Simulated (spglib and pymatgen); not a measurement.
NaCaAlF6: one structure

```cif
data_Al3Ca3F18Na3
_chemical_formula_sum 'Na3 Ca3 Al3 F18'
_space_group_name_H-M_alt 'P321'
_space_group_IT_number 150
_space_group_name_Hall 'P 3 2"'
_cell_length_a 8.87635
_cell_length_b 8.87635
_cell_length_c 5.03969
_cell_angle_alpha 90.000
_cell_angle_beta 90.000
_cell_angle_gamma 120.000
loop_
_atom_site_label
_atom_site_type_symbol
_atom_site_symmetry_multiplicity
_atom_site_Wyckoff_symbol
_atom_site_fract_x
_atom_site_fract_y
_atom_site_fract_z
_atom_site_occupancy
Na1 Na 3 f 0.28786 0.28786 0.50000 1
Ca1 Ca 3 e 0.00000 0.37187 0.00000 1
Al1 Al 2 d 0.33333 0.66667 0.49873 1
Al2 Al 1 a 0.00000 0.00000 0.00000 1
F1 F 6 g 0.47521 0.22460 0.29415 1
F2 F 6 g 0.14291 0.59126 0.29075 1
F3 F 6 g 0.08587 0.19411 0.20136 1
```

Task: With the formal charges Na +1, Ca +2, Al +3, F -1, give the electrostatic site potentials and the Ewald energy per formula unit.

Result: Ewald energy -112.92 eV per NaCaAlF6 (-10895 kJ/mol). Potentials: Na (3f) -12.52 V, Ca (3e) -19.06 V, Al (2d) -32.38 V, Al (1a) -32.44 V, F (6g at 0.475, 0.225, 0.294) 13.06 V, F (6g at 0.143, 0.591, 0.291) 13.10 V, F (6g at 0.086, 0.194, 0.201) 12.84 V (zero of potential: the cell average). This is the point-charge term alone, without repulsion, polarisation or covalency.

The structure is the DFT-relaxed one (GGA, GGA+U or r2SCAN) of Materials Project entry mp-17944. (spglib and pymatgen; tolerance 0.01 Å.)
